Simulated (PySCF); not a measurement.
Gas-phase reaction: CH3SiHCl2 + 2 CH2Cl2 + SiH4 = H3SiSiCl3 + 3 CH3Cl

Computed with PySCF and rigid-rotor harmonic-oscillator thermochemistry at 1 bar. † marks an energy on the PBE0/def2-TZVP geometry and frequencies; other levels use their own. All species are closed-shell singlets. H3SiSiCl3: computed as isolated molecules; such fragments, hydroxides, amides, oligomers or adducts are transient or little studied in the gas. The harmonic model lacks anharmonicity and excited electronic states, which grow with temperature; levels with a mode under 35 cm⁻¹ are left out. Internal rotation in CH3SiHCl2, H3SiSiCl3 is treated as a harmonic vibration of one conformer, which makes the entropy rough.

```
level               ΔE electronic, kJ  ΔH°(298 K), kJ  ΔS°(298 K), J/K  ΔG°(1000 K), kJ
------------------  -----------------  --------------  ---------------  ---------------
BLYP/def2-TZVP†                  -156            -140                5             -144
HF/def2-TZVP†                    -166            -150                5             -154
PBE/def2-SVP                     -157            -142                4             -144
PBE0/def2-SVP†                   -165            -149                5             -153
LDA/def2-TZVP†                   -153            -137                5             -141
ωB97M-V/def2-TZVP†               -158            -142                5             -146
```
ΔH° is lowest at HF/def2-TZVP† and highest at LDA/def2-TZVP†. No reference value is set beside these.
